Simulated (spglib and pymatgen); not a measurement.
Consider the following.

```
CELL_PARAMETERS angstrom
     -2.94610     2.94610     5.39346
      2.94610    -2.94610     5.39346
      2.94610     2.94610    -5.39346
ATOMIC_POSITIONS crystal
  In 0.75000 0.25000 0.50000
  Cu 0.25000 0.75000 0.50000
  Ge 0.50000 0.50000 0.00000
  Se 0.15203 0.12107 0.50292
  Se 0.87893 0.38185 0.03096
  Se 0.61815 0.64911 0.49708
  Se 0.35089 0.84797 0.96904
```

**Question.** Determine the space group and list the independent atoms.

**Answer.** Tetragonal, point group -4, Pearson symbol tI14; the primitive cell holds 7 atoms. Sites, in one of the equivalent choices of origin:

Space group I-4 (No. 82); a = 5.892 Å, b = 5.892 Å, c = 10.787 Å, α = 90.00°, β = 90.00°, γ = 90.00°

```tsv
atom	site	symmetry	x	y	z
In	2c	-4..	0.0000	0.5000	0.2500
Cu	2d	-4..	0.5000	0.0000	0.2500
Ge	2b	-4..	0.0000	0.0000	0.5000
Se	8g	1	0.2640	0.2331	0.3851
```

Structure: Materials Project mp-1224210, relaxed with DFT. Analysis: spglib and pymatgen, 0.01 Å.
